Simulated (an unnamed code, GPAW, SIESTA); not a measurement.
# SrAl₂ (P1, 6 atoms in the cell) computed with different codes at matched settings

Self-consistent single point.

```
CELL_PARAMETERS angstrom
      0.00000     4.12875     4.12875
      4.12875     0.00000     4.12875
      4.12875     4.12875     0.00000
ATOMIC_POSITIONS crystal
  Sr 0.99459 0.98938 0.00871
  Sr 0.25824 0.25768 0.24565
  Al 0.62351 0.61752 0.62898
  Al 0.12190 0.62370 0.63453
  Al 0.62450 0.63207 0.11010
  Al 0.62726 0.12965 0.62204
```

Shared settings, as the unnamed code writes them: kpoints.mp_grid.grid = 7 7 7; scf.occupations.method = gaussian; scf.occupations.width = 0.0073 Ry. Potentials and cutoffs stand in the table.

```
code                                                                                                                       model  pressure (GPa)  largest force (eV/Å)       cutoff
------  ------------------------------------------------------------------------------------------------------------------------  --------------  --------------------  -----------
unnamed                                                                                      LDA (PW92), PAW files made with PBE           -2.58                 0.359      default
SIESTA  LDA PW92, numerical atomic orbitals DZP, PseudoDojo LDA standard norm-conserving potentials (rewritten from UPF to PSML)            3.48                 0.545  grid 300 Ry
GPAW                                                               LDA (Perdew-Wang 92), GPAW PAW datasets LDA (gpaw-data 1.0.1)           -2.34                 0.367       550 eV
```

Size of the force on each atom (eV/Å): Sizes of forces hide their directions.

| code | Sr1 | Sr2 | Al3 | Al4 | Al5 | Al6 |
|---|---|---|---|---|---|---|
| unnamed code | 0.309 | 0.359 | 0.125 | 0.187 | 0.268 | 0.045 |
| SIESTA | 0.477 | 0.545 | 0.147 | 0.205 | 0.300 | 0.052 |
| GPAW | 0.315 | 0.367 | 0.125 | 0.188 | 0.268 | 0.044 |

The spread over the programs that give each value: pressure within 6.06 GPa; largest force within 0.186 eV/Å.

SIESTA uses small atom-centred bases, whose incompleteness enters pressures, forces and empty levels differently from a plane-wave cutoff. The unnamed code's pressure is given at a fixed set of plane waves, as the other plane-wave codes print theirs. In the pressure, SIESTA (by 5.95) lies more than 1 GPa from the median of the plane-wave programs. In the force vectors, SIESTA (by 0.182) lies more than 0.08 eV/Å from the median of the plane-wave programs.

On the base mesh (4 4 4) the same programs gave: the unnamed code pressure -2.71 GPa; GPAW pressure -2.47 GPa; SIESTA pressure 3.37 GPa.

The starting cell comes from a database of computed structures (which also holds hypothetical and non-ambient phases and stackings), without a prior relaxation at this level. Its atoms were displaced at random from the sites of space group no. 227.

Left out of this page: CP2K (on another mesh).

Keys are those of the unnamed code.
